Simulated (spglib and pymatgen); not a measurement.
Space group P4/mbm (No. 127); a = b = 5.8114 Å, c = 3.1560 Å, α = β = γ = 90.00°

```tsv
atom	site	symmetry	x	y	z
Mn	2a	4/m..	0.0000	0.0000	0.0000
B	4g	m.2m	0.1130	0.3870	0.0000
W	4h	m.2m	0.3220	0.1780	0.5000
```

Question: Compute the powder pattern for Cu Kα radiation (λ = 1.54184 Å).

Answer: Simulated powder pattern, Cu Kα, λ = 1.54184 Å (kinematic, ideal powder, no thermal factors, no anomalous dispersion; the 30 strongest lines at most, above 1 %, up to 2θ = 90°):

| 2θ (°) | I/Imax (%) | hkl |
|---|---|---|
| 21.63 | 1.2 | (110) |
| 28.28 | 51 | (001) |
| 30.77 | 27 | (200) |
| 34.51 | 89 | (210) |
| 35.88 | 18 | (111) |
| 42.28 | 67 | (201) |
| 44.07 | 14 | (220) |
| 45.20 | 100 | (211) |
| 49.61 | 25 | (310) |
| 53.20 | 3.3 | (221) |
| 57.15 | 1.8 | (320) |
| 58.08 | 6.7 | (311) |
| 58.49 | 15 | (002) |
| 64.97 | 1.2 | (321) |
| 66.32 | 24 | (410) |
| 67.55 | 6.6 | (202) |
| 68.50 | 9.6 | (330) |
| 69.72 | 25 | (212) |
| 71.49 | 2.8 | (401) |
| 72.78 | 1.8 | (420) |
| 73.60 | 34 | (411) |
| 75.69 | 25 | (331) |
| 76.05 | 5.5 | (222) |
| 80.17 | 12 | (312) |
| 86.27 | 1.2 | (322) |
| 89.96 | 1.3 | (431) |

Structure: Materials Project mp-19789, relaxed with DFT. Worked out with spglib and pymatgen to 0.01 Å.
